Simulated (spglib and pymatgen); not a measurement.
```
CELL_PARAMETERS angstrom
     -4.46975     4.46975     4.46975
      4.46975    -4.46975     4.46975
      4.46975     4.46975    -4.46975
ATOMIC_POSITIONS crystal
  Nd 0.75000 0.87500 0.12500
  Nd 0.12500 0.75000 0.87500
  Nd 0.25000 0.62500 0.37500
  Nd 0.37500 0.25000 0.62500
  Nd 0.87500 0.12500 0.75000
  Nd 0.62500 0.37500 0.25000
  Se 0.64818 0.64818 0.64818
  Se 0.35182 0.50000 0.00000
  Se 0.50000 0.00000 0.85182
  Se 0.00000 0.35182 0.50000
  Se 0.85182 0.50000 0.00000
  Se 0.14818 0.14818 0.14818
  Se 0.00000 0.85182 0.50000
  Se 0.50000 0.00000 0.35182
```

Task: Convert this structure to an XYZ file.

Result: 
```xyz
14
Lattice="-4.4698 4.4698 4.4698 4.4698 -4.4698 4.4698 4.4698 4.4698 -4.4698" Properties=species:S:1:pos:R:3 pbc="T T T"
Nd     1.1174     0.0000     6.7046
Nd     6.7046     1.1174     0.0000
Nd     3.3523     0.0000     2.2349
Nd     2.2349     3.3523     0.0000
Nd     0.0000     6.7046     1.1174
Nd     0.0000     2.2349     3.3523
Se     2.8972     2.8972     2.8972
Se     0.6623    -0.6623     3.8074
Se     1.5725     6.0423    -1.5725
Se     3.8074     0.6623    -0.6623
Se    -1.5725     1.5725     6.0423
Se     0.6623     0.6623     0.6623
Se     6.0423    -1.5725     1.5725
Se    -0.6623     3.8074     0.6623
```

Structure: Materials Project mp-568098, relaxed with DFT. Analysis: spglib and pymatgen, 0.01 Å.
